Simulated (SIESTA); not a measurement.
# Converging the cutoff of the real-space grid: HgI2 (Cm, 6 atoms in the cell)

```
HgI2
1.0
    2.47054    -3.70807     0.00000
    2.47054     3.70807     0.00000
    0.00000     0.00000    13.92668
Hg I
2 4
Direct
  0.65651   0.34349   0.00484
  0.34349   0.65651   0.50125
  0.60265   0.39735   0.63110
  0.39735   0.60265   0.13110
  0.08497   0.91503   0.37094
  0.91503   0.08497   0.87094
```

Level of theory: SIESTA with GGA PBEsol, numerical atomic orbitals DZP, PseudoDojo PBEsol standard norm-conserving potentials (rewritten from UPF to PSML).

Base settings: XC.functional = GGA; XC.authors = PBEsol; potentials = PseudoDojo PBEsol standard; PAO.BasisSize = DZP; PAO.EnergyShift = 0.005 Ry; MeshCutoff = 350 Ry; kgrid.MonkhorstPack = 2 2 1; OccupationFunction = FD; ElectronicTemperature = 232.09 K; MaxSCFIterations = 150.

The mesh stays at the base's, so the ladder's end is converged at best in this setting alone.

Only quantities that move along the ladder and can be compared are tabulated; the gap is left out on so coarse a mesh.

The starting cell comes from a database of computed structures (which also holds hypothetical and non-ambient phases and stackings), without a prior relaxation at this level. Its lattice was rescaled by up to half a per cent. One atom was moved a little off its site on purpose. Values carry the incompleteness of an atom-centred basis. The mesh is very coarse (it stands for a supercell whose shortest vector is 9 Å): a converged loop gives no converged values here.

```csv
MeshCutoff,free energy less the last step's (meV/atom),largest difference of a force vector from the last step's (eV/Å)
122 Ry (131 Ry used),-1.47,0.017
140 Ry (142 Ry used),-1.34,0.013
158 Ry (166 Ry used),-0.81,0.012
193 Ry (205 Ry used),-0.55,0.021
245 Ry (262 Ry used),-0.26,0.013
315 Ry (321 Ry used),-0.13,0.004
350 Ry (365 Ry used),-0.11,0.003
420 Ry (462 Ry used),-0.02,0.003
525 Ry (525 Ry used),-0.02,0.005
700 Ry (821 Ry used),0.00,0.001
840 Ry (847 Ry used),0.00,0.000
```

Coarsest MeshCutoff that holds the forces within 0.01 eV/Å of the last step, with all finer ones: 315 Ry (321 Ry used); the step before is off by 0.013 eV/Å.

Coarsest MeshCutoff that holds the free energy within 1 meV/atom of the last step, with all finer ones: 158 Ry (166 Ry used); the step before is off by 1.3 meV/atom.

Left out of this page: 1 run of the series outside the window shown, repeating another row's setting, or not comparable.
